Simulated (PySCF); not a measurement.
Gas-phase reaction: SeF4 + 2 HF → SeF6 + 2 H

Computed with PySCF (xtb for GFN2) and rigid-rotor harmonic-oscillator thermochemistry at 1 bar. † marks an energy on the PBE0/def2-TZVP geometry and frequencies; other levels use their own. CCSD(T) freezes the core. 6-31G* has spherical d functions here. Open shells (unrestricted): H (multiplicity 2); the rest are closed-shell singlets. GFN2 has no spin-polarisation term. B3LYP is the form with VWN-RPA correlation. Se: all electrons, no relativistic terms. CCSD(T) isn't extrapolated to the basis-set limit. The harmonic model lacks anharmonicity and excited electronic states, which grow with temperature; levels with a mode under 35 cm⁻¹ are left out. Warning, point group unlike the PBE0 one: SeF4 (GFN2-xTB).

```json
[
 {"level": "B3LYP/6-31G*", "ΔE electronic, kJ": "565", "ΔH°(298 K), kJ": "535", "ΔS°(298 K), J/K": "-113", "ΔG°(2500 K), kJ": "741"},
 {"level": "BLYP/def2-TZVP†", "ΔE electronic, kJ": "675", "ΔH°(298 K), kJ": "644", "ΔS°(298 K), J/K": "-116", "ΔG°(2500 K), kJ": "861"},
 {"level": "CCSD(T)/def2-SVP†", "ΔE electronic, kJ": "590", "ΔH°(298 K), kJ": "559", "ΔS°(298 K), J/K": "-116", "ΔG°(2500 K), kJ": "776"},
 {"level": "GFN2-xTB", "ΔE electronic, kJ": "616", "ΔH°(298 K), kJ": "584", "ΔS°(298 K), J/K": "-97", "ΔG°(2500 K), kJ": "737"},
 {"level": "HF/6-31G*", "ΔE electronic, kJ": "502", "ΔH°(298 K), kJ": "470", "ΔS°(298 K), J/K": "-115", "ΔG°(2500 K), kJ": "686"},
 {"level": "M06-2X/def2-TZVP†", "ΔE electronic, kJ": "583", "ΔH°(298 K), kJ": "552", "ΔS°(298 K), J/K": "-116", "ΔG°(2500 K), kJ": "769"},
 {"level": "PBE/def2-SVP", "ΔE electronic, kJ": "556", "ΔH°(298 K), kJ": "527", "ΔS°(298 K), J/K": "-116", "ΔG°(2500 K), kJ": "740"},
 {"level": "ωB97M-V/def2-TZVP†", "ΔE electronic, kJ": "610", "ΔH°(298 K), kJ": "579", "ΔS°(298 K), J/K": "-116", "ΔG°(2500 K), kJ": "796"},
 {"level": "ωB97X-V/def2-TZVP†", "ΔE electronic, kJ": "593", "ΔH°(298 K), kJ": "562", "ΔS°(298 K), J/K": "-116", "ΔG°(2500 K), kJ": "779"}
]
```
ΔH° is lowest at HF/6-31G* and highest at BLYP/def2-TZVP†. No reference value is set beside these.
